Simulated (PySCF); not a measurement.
Gas-phase reaction: 2 CHCl2 + 3 CH2 → 4 CHCl + CH4

Computed with PySCF (xtb for GFN2) and rigid-rotor harmonic-oscillator thermochemistry at 1 bar. † marks an energy on the PBE0/def2-TZVP geometry and frequencies; other levels use their own. Open shells (unrestricted): CHCl2 (multiplicity 2), CH2 (multiplicity 3); the rest are closed-shell singlets. GFN2 has no spin-polarisation term. B3LYP is the form with VWN-RPA correlation. CHCl2: computed as isolated molecules; such fragments, hydroxides, amides, oligomers or adducts are transient or little studied in the gas.

```tsv
level	ΔH°(298 K), kJ
B3LYP/def2-TZVP†	…
GFN2-xTB	-631
HF/def2-TZVP†	233
PBE0/def2-SVP†	…
r2SCAN/def2-TZVP†	16
```

Problem. Fill in the missing entries.

Solution. 
- B3LYP/def2-TZVP†, ΔH°(298 K), kJ: -121
- PBE0/def2-SVP†, ΔH°(298 K), kJ: 4
